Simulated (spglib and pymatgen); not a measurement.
**CeGeIr in Pnma**

Space group Pnma (No. 62); a = 7.096 Å, b = 4.403 Å, c = 7.551 Å, α = β = γ = 90.00°

```csv
atom,site,symmetry,x,y,z
Ce,4c,.m.,0.4840,0.2500,0.1995
Ge,4c,.m.,0.1761,0.7500,0.0832
Ir,4c,.m.,0.2128,0.2500,0.9105
```

How many optical modes are there at Γ, of which symmetry, and which show in IR and Raman spectra?

Point group mmm, 12 atoms in the primitive cell, 36 modes. Γ = 6Ag + 3B1g + 6B2g + 3B3g + 3Au + 6B1u + 3B2u + 6B3u. Acoustic: B1u + B2u + B3u. IR active: 5B1u + 2B2u + 5B3u. Raman active: 6Ag + 3B1g + 6B2g + 3B3g. Silent: 3Au. (Labels as in phonopy's character tables, standard setting.)

The structure is the DFT-relaxed one (GGA, GGA+U or r2SCAN) of Materials Project entry mp-20022. Analysis: spglib and pymatgen, 0.01 Å.
